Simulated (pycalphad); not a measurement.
All values are pycalphad results on the COST 507 light-alloy database (1999) (1 atm), not direct measurements. The database dates from 1999; later assessments differ in places, in temperatures and in the compounds included. Amounts are mole fractions of atoms.

Problem. Give the equilibrium state of Al-0.22Zn-5.48Sn (at.%) at 427 °C.

Solution. 
```
T = 700.00 K, P = 101325 Pa, N = 1 mol of atoms
G = -26058 J/mol, H = 11523 J/mol, S = 53.69 J/(mol K)  (SER reference)
chemical potentials (J/mol): Al -24887, Zn -58596, Sn -44901
phase             fraction      x(Al)      x(Zn)      x(Sn)
FCC_A1              0.9361     0.9974     0.0019   0.000682
LIQUID              0.0639     0.1468     0.0060     0.8472
```

Problem. Give the equilibrium state of Al-0.22Zn-5.48Sn (at.%) at 227 °C.

Solution. 
```
T = 500.00 K, P = 101325 Pa, N = 1 mol of atoms
G = -16268 J/mol, H = 5274 J/mol, S = 43.08 J/(mol K)  (SER reference)
chemical potentials (J/mol): Al -15588, Zn -34989, Sn -27222
phase             fraction      x(Al)      x(Zn)      x(Sn)
FCC_A1              0.9447     0.9977     0.0023   3.73e-05
BCT_A5              0.0553     0.0098   0.000325     0.9899
```

FCC_A1 is fcc; BCT_A5 is bct (Sn).
